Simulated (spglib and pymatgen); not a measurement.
**Zn₄CdSe₅: one structure**

```cif
data_Cd2Se10Zn8
_chemical_formula_sum 'Zn8 Cd2 Se10'
_space_group_name_H-M_alt 'I-4m2'
_space_group_IT_number 119
_space_group_name_Hall 'I -4 -2'
_cell_length_a 4.11793
_cell_length_b 4.11793
_cell_length_c 29.31625
_cell_angle_alpha 90.000
_cell_angle_beta 90.000
_cell_angle_gamma 90.000
loop_
_atom_site_label
_atom_site_type_symbol
_atom_site_symmetry_multiplicity
_atom_site_Wyckoff_symbol
_atom_site_fract_x
_atom_site_fract_y
_atom_site_fract_z
_atom_site_occupancy
Zn1 Zn 4 e 0.00000 0.00000 0.10455 1
Zn2 Zn 4 e 0.00000 0.00000 0.29919 1
Cd1 Cd 2 b 0.00000 0.00000 0.50000 1
Se1 Se 2 d 0.50000 0.00000 0.25000 1
Se2 Se 4 f 0.00000 0.50000 0.15242 1
Se3 Se 4 f 0.50000 0.00000 0.05693 1
```

**Question.** Which lines does a powder of this crystal give with Cu Kα radiation (λ = 1.54184 Å)?

**Answer.** Simulated powder pattern, Cu Kα, λ = 1.54184 Å (kinematic, ideal powder, no thermal factors, no anomalous dispersion; the 30 strongest lines at most, above 1 %, up to 2θ = 90°):

```csv
2θ (°),d (Å),I/Imax (%),hkl
21.79,4.078,1.0,(101)
23.44,3.795,1.5,(103)
26.45,3.370,100,(105)
35.90,2.501,1.0,(116)
39.53,2.280,1.5,(118)
43.82,2.066,48,(1 1 10)
43.98,2.059,25,(200)
51.78,1.766,13,(1 0 15)
52.05,1.757,30,(215)
63.46,1.466,3.2,(0 0 20)
63.94,1.456,8.0,(220)
70.22,1.340,10,(2 1 15)
70.45,1.337,5.8,(305)
80.42,1.194,6.4,(2 0 20)
80.75,1.190,15,(3 1 10)
86.24,1.128,2.4,(1 0 25)
86.68,1.123,3.0,(3 0 15)
86.89,1.121,6.7,(325)
```

Structure: Materials Project mp-1215624, relaxed with DFT. Worked out with spglib and pymatgen to 0.01 Å.
